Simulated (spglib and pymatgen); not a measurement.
```cif
data_Te2Tm2
_chemical_formula_sum 'Tm2 Te2'
_space_group_name_H-M_alt 'P63/mmc'
_space_group_IT_number 194
_space_group_name_Hall '-P 6c 2c'
_cell_length_a 4.24872
_cell_length_b 4.24872
_cell_length_c 7.24147
_cell_angle_alpha 90.000
_cell_angle_beta 90.000
_cell_angle_gamma 120.000
loop_
_atom_site_label
_atom_site_type_symbol
_atom_site_symmetry_multiplicity
_atom_site_Wyckoff_symbol
_atom_site_fract_x
_atom_site_fract_y
_atom_site_fract_z
_atom_site_occupancy
Tm1 Tm 2 a 0.00000 0.00000 0.00000 1
Te1 Te 2 c 0.33333 0.66667 0.25000 1
```

Problem. How many optical modes are there at Γ, of which symmetry, and which show in IR and Raman spectra?

Solution. Point group 6/mmm, 4 atoms in the primitive cell, 12 modes. Γ = B1g + E2g + 2A2u + B2u + 2E1u + E2u. Acoustic: A2u + E1u. IR active: A2u + E1u. Raman active: E2g. Silent: B1g + B2u + E2u. (Labels as in phonopy's character tables, standard setting.)

Structure: Materials Project mp-1094027, relaxed with DFT. Analysis: spglib and pymatgen, 0.01 Å.
